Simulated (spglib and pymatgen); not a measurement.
```cif
data_Ce3Ga
_chemical_formula_sum 'Ce3 Ga1'
_space_group_name_H-M_alt 'Pm-3m'
_space_group_IT_number 221
_space_group_name_Hall '-P 4 2 3'
_cell_length_a 4.69551
_cell_length_b 4.69551
_cell_length_c 4.69551
_cell_angle_alpha 90.000
_cell_angle_beta 90.000
_cell_angle_gamma 90.000
loop_
_atom_site_label
_atom_site_type_symbol
_atom_site_symmetry_multiplicity
_atom_site_Wyckoff_symbol
_atom_site_fract_x
_atom_site_fract_y
_atom_site_fract_z
_atom_site_occupancy
Ce1 Ce 3 c 0.00000 0.50000 0.50000 1
Ga1 Ga 1 a 0.00000 0.00000 0.00000 1
```

### Question
Which lines does a powder of this crystal give with Cu Kα radiation (λ = 1.54184 Å)?

### Answer
Simulated powder pattern, Cu Kα, λ = 1.54184 Å (kinematic, ideal powder, no thermal factors, no anomalous dispersion; the 30 strongest lines at most, above 1 %, up to 2θ = 90°):

```csv
2θ (°),I/Imax (%),hkl
18.90,5.1,(100)
26.85,4.3,(110)
33.04,100,(111)
38.34,50,(200)
43.08,2.4,(210)
47.43,1.8,(211)
55.34,34,(220)
59.02,1.2,(221)+(300)
65.99,40,(311)
69.33,11,(222)
82.10,5.5,(400)
```

The structure is the DFT-relaxed one (GGA, GGA+U or r2SCAN) of Materials Project entry mp-19920. By spglib and pymatgen, symprec 0.01 Å.
